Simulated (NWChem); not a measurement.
Species: C$_{5}$H$_{2}$F$_{2}$; SMILES C(#C)C(F)(F)C#C

All runs: NWChem. Each level has its own optimisation; frequencies are unscaled. Brackets give each atom's bonded neighbours.

| level | r C–C [C(CC)–C(CH)] (Å) | r C–H (Å) | r C–C [C(CC)–C(CCFF)] (Å) | r C–F (Å) | highest harmonic frequency (cm⁻¹) | lowest (cm⁻¹) | zero-point energy (kcal/mol) | dipole (D) |
|---|---|---|---|---|---|---|---|---|
| B3LYP/3-21G | 1.202 | 1.062 | 1.460 | 1.402 | 3499 | 139 | 32.0 | 2.49 |
| Hartree-Fock/STO-3G | ? | 1.067 | ? | ? | ? | 140 | ? | ? |
| PBE0/def2-SVP | 1.208 | 1.075 | 1.471 | 1.354 | 3486 | 122 | 31.7 | 2.42 |

**Question.** What belongs in the gaps?

**Answer.** 
- Hartree-Fock/STO-3G, r C–C [C(CC)–C(CH)] (Å): 1.171
- Hartree-Fock/STO-3G, r C–C [C(CC)–C(CCFF)] (Å): 1.513
- Hartree-Fock/STO-3G, r C–F (Å): 1.386
- Hartree-Fock/STO-3G, highest harmonic frequency (cm⁻¹): 3939
- Hartree-Fock/STO-3G, zero-point energy (kcal/mol): 36.9
- Hartree-Fock/STO-3G, dipole (D): 1.52
